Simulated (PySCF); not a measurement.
Gas-phase reaction: 3 Br2 + 2 SiH4 = 2 SiHBr3 + 3 H2

Computed with PySCF and rigid-rotor harmonic-oscillator thermochemistry at 1 bar. The comparison is the NASA 1993 polynomial table, which mixes measured and estimated data. † marks an energy on the PBE0/def2-TZVP geometry and frequencies; other levels use their own. MP2 and CCSD(T) freeze the core. 6-31G* has spherical d functions here. All species are closed-shell singlets. B3LYP is the form with VWN-RPA correlation. Br: all electrons, no relativistic terms. MP2 isn't extrapolated to the basis-set limit; its ΔH°(298 K) is -790.5 kJ in def2-SVP and -838.7 kJ in def2-TZVPP. CCSD(T) isn't extrapolated to the basis-set limit; its ΔH°(298 K) is -714.4 kJ in def2-SVP and -762.2 kJ in def2-TZVPP. The harmonic model lacks anharmonicity and excited electronic states, which grow with temperature; levels with a mode under 35 cm⁻¹ are left out. Soft modes under 120 cm⁻¹ make the harmonic entropy rough for SiHBr3. The table's entry may be an old estimate for SiHBr3 (not checked at source).

ΔH° and ΔS° at 298 K: table -767 kJ, -58 J/K; B3LYP/6-31G* -671 kJ, -54 J/K; CCSD(T)/def2-TZVPP† -762 kJ, -53 J/K; MP2/def2-TZVPP† -839 kJ, -53 J/K; PBE/def2-SVP -693 kJ, -52 J/K; ωB97M-V/def2-TZVP† -765 kJ, -53 J/K.

Question: With the heat capacities included, give log10 K at 500, 800, 1400, 1600, 1800 K for each.

Answer: 
```json
[
 {"T (K)": "500", "table": "77.4", "B3LYP/6-31G*": "67.6", "CCSD(T)/def2-TZVPP†": "77.1", "MP2/def2-TZVPP†": "85.1", "PBE/def2-SVP": "69.9", "ωB97M-V/def2-TZVP†": "77.5"},
 {"T (K)": "800", "table": "47.9", "B3LYP/6-31G*": "41.9", "CCSD(T)/def2-TZVPP†": "47.9", "MP2/def2-TZVPP†": "52.8", "PBE/def2-SVP": "43.3", "ωB97M-V/def2-TZVP†": "48.0"},
 {"T (K)": "1400", "table": "27.1", "B3LYP/6-31G*": "23.7", "CCSD(T)/def2-TZVPP†": "27.1", "MP2/def2-TZVPP†": "30.0", "PBE/def2-SVP": "24.6", "ωB97M-V/def2-TZVP†": "27.3"},
 {"T (K)": "1600", "table": "23.6", "B3LYP/6-31G*": "20.7", "CCSD(T)/def2-TZVPP†": "23.7", "MP2/def2-TZVPP†": "26.2", "PBE/def2-SVP": "21.4", "ωB97M-V/def2-TZVP†": "23.8"},
 {"T (K)": "1800", "table": "20.9", "B3LYP/6-31G*": "18.4", "CCSD(T)/def2-TZVPP†": "21.0", "MP2/def2-TZVPP†": "23.3", "PBE/def2-SVP": "19.0", "ωB97M-V/def2-TZVP†": "21.1"}
]
```
Ten kJ in ΔG° is worth 1.04 decades in K at 500 K and 0.29 at 1800 K. Holding ΔH° and ΔS° at their 298 K values would give 19.3 (table), 16.6 (B3LYP/6-31G*), 19.3 (CCSD(T)/def2-TZVPP†) at 1800 K.
